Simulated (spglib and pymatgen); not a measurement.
Film: ScFeGe, P-62m (No. 189), a = b = 6.5852 Å, c = 3.9517 Å, α = β = 90.00°, γ = 120.00°.

Substrate: CaF2, Fm-3m (No. 225), a = b = c = 5.5160 Å, α = β = γ = 90.00°; face (111).

Q: Find a small coincidence cell for low-index faces of ScFeGe on CaF2 (111), and its misfit.

A: Several could match; the one computed here: lattice matching after Zur and McGill, cells up to 250 Å², about 3 % in length and 1 % in angle, strain as put on the film; geometry alone, chemistry at the interface ignored.

```
film face  film meshes  substrate meshes  area (Å²)  side 1 (Å)  side 2 (Å)  angle (°)  strain 1 (%)  strain 2 (%)
---------  -----------  ----------------  ---------  ----------  ----------  ---------  ------------  ------------
(001)                1                 3       39.5        6.76        6.76       60.0          +2.6          +2.6
(100)                1                 2       26.4        3.90        6.76       90.0          -1.3          +2.6
(110)                3                10      131.8        3.90       33.78       90.0          -1.3          -1.3
(101)                3                11      144.9        6.76       21.72       81.1          +2.6          +3.1
```

CaF2: The structure is the DFT-relaxed one (GGA, GGA+U or r2SCAN) of Materials Project entry mp-2741.

The structure is the DFT-relaxed one (GGA, GGA+U or r2SCAN) of Materials Project entry mp-9549. (spglib and pymatgen; tolerance 0.01 Å.)
